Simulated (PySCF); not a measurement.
Gas-phase reaction: 2 NO2 + 3 F2 = 2 NF3 + 2 O2

Computed with PySCF (xtb for GFN2) and rigid-rotor harmonic-oscillator thermochemistry at 1 bar. The comparison is the NASA 1993 polynomial table, which mixes measured and estimated data. After a fit of one offset per element over all species, the range-separated, M06-2X, PBE0/def2-QZVP and CCSD(T)/def2-TZVPP enthalpies, where run, lie to one side of the table for NF3 (-20 kJ/mol): a fault of the table's entry, another state or a shared error of the levels is possible; this was not checked at source. † marks an energy on the PBE0/def2-TZVP geometry and frequencies; other levels use their own. Open shells (unrestricted): NO2 (multiplicity 2), O2 (multiplicity 3); the rest are closed-shell singlets. GFN2 has no spin-polarisation term. B3LYP is the form with VWN-RPA correlation. The harmonic model lacks anharmonicity and excited electronic states, which grow with temperature; levels with a mode under 35 cm⁻¹ are left out.

log10 K (1 bar standard state):

```json
[
 {"T (K)": "500", "table": "26.5", "B3LYP/def2-TZVP†": "28.7", "GFN2-xTB": "-23.7", "M06-2X/def2-TZVP†": "36.7", "PBE/def2-SVP": "25.8", "PBE/def2-TZVP†": "25.9"},
 {"T (K)": "800", "table": "13.6", "B3LYP/def2-TZVP†": "15.0", "GFN2-xTB": "-17.7", "M06-2X/def2-TZVP†": "20.0", "PBE/def2-SVP": "13.3", "PBE/def2-TZVP†": "13.3"},
 {"T (K)": "1400", "table": "4.5", "B3LYP/def2-TZVP†": "5.4", "GFN2-xTB": "-13.3", "M06-2X/def2-TZVP†": "8.2", "PBE/def2-SVP": "4.5", "PBE/def2-TZVP†": "4.4"},
 {"T (K)": "2000", "table": "0.9", "B3LYP/def2-TZVP†": "1.6", "GFN2-xTB": "-11.4", "M06-2X/def2-TZVP†": "3.6", "PBE/def2-SVP": "1.1", "PBE/def2-TZVP†": "0.9"},
 {"T (K)": "2500", "table": "-0.7", "B3LYP/def2-TZVP†": "-0.1", "GFN2-xTB": "-10.5", "M06-2X/def2-TZVP†": "1.5", "PBE/def2-SVP": "-0.5", "PBE/def2-TZVP†": "-0.7"}
]
```
Ten kJ in ΔG° is worth 1.04 decades in K at 500 K and 0.21 at 2500 K.
